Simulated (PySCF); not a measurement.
Gas-phase reaction: GaF + 3 HF → GaH₃ + 2 F₂

Energies from PySCF, thermal terms from the rigid-rotor harmonic-oscillator model, ideal gas at 1 bar. † marks an energy on the PBE0/def2-TZVP geometry and frequencies; other levels use their own. MP2 freezes the core. 6-31G* has spherical d functions here. All species are closed-shell singlets. B3LYP is the form with VWN-RPA correlation. Ga: all electrons, no relativistic terms. GaH₃: computed as isolated molecules; such fragments, hydroxides, amides, oligomers or adducts are transient or little studied in the gas. MP2 isn't extrapolated to the basis-set limit.

B3LYP/6-31G* gives ΔH°(298 K) = 1007 kJ.

Question: What do PBE/def2-SVP, MP2/def2-SVP†, HF/def2-TZVP† give?

Answer: PBE/def2-SVP: 1027 kJ; MP2/def2-SVP†: 1167 kJ; HF/def2-TZVP†: 1236 kJ. For scale, ΔH°(298 K) is 1007 kJ at this level, 1150 kJ at ωB97M-V/def2-TZVP†, and runs from 988 to 1236 kJ over the 20 levels computed († marks an energy on the PBE0/def2-TZVP geometry).
